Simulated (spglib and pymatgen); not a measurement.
# CsGd(WO4)2 structure problem

```cif
data_Cs4Gd4O32W8
_chemical_formula_sum 'Cs4 Gd4 W8 O32'
_space_group_name_H-M_alt 'C2/c'
_space_group_IT_number 15
_space_group_name_Hall '-C 2yc'
_cell_length_a 10.97445
_cell_length_b 10.86486
_cell_length_c 7.58141
_cell_angle_alpha 90.000
_cell_angle_beta 129.829
_cell_angle_gamma 90.000
loop_
_space_group_symop_operation_xyz
  'x, y, z'
  '-x, -y, -z'
  '-x, y, -z+1/2'
  'x, -y, z+1/2'
  'x+1/2, y+1/2, z'
  '-x+1/2, -y+1/2, -z'
  '-x+1/2, y+1/2, -z+1/2'
  'x+1/2, -y+1/2, z+1/2'
loop_
_atom_site_label
_atom_site_type_symbol
_atom_site_symmetry_multiplicity
_atom_site_Wyckoff_symbol
_atom_site_fract_x
_atom_site_fract_y
_atom_site_fract_z
_atom_site_occupancy
Cs1 Cs 4 e 0.00000 0.19808 0.75000 1
Gd1 Gd 4 e 0.00000 0.22411 0.25000 1
W1 W 8 f 0.19195 0.49443 0.21859 1
O1 O 8 f 0.31533 0.06401 0.06367 1
O2 O 8 f 0.27897 0.34487 0.37214 1
O3 O 8 f 0.02021 0.39227 0.46676 1
O4 O 8 f 0.13540 0.08186 0.19925 1
```

Task: Treat the ions as point charges Cs +1, Gd +3, W +6, O -2: what are the Madelung potentials and the lattice sum per formula unit?

Result: Ewald energy -612.17 eV per CsGd(WO4)2 (-59066 kJ/mol). Potentials: Cs (4e) -12.50 V, Gd (4e) -32.30 V, W (8f) -58.45 V, O (8f at 0.315, 0.064, 0.064) 28.22 V, O (8f at 0.279, 0.345, 0.372) 23.25 V, O (8f at 0.020, 0.392, 0.467) 28.44 V, O (8f at 0.135, 0.082, 0.199) 23.49 V (zero of potential: the cell average). This is the point-charge term alone, without repulsion, polarisation or covalency.

Coordinates from mp-1213254 of the Materials Project (computed, not measured). By spglib and pymatgen, symprec 0.01 Å.
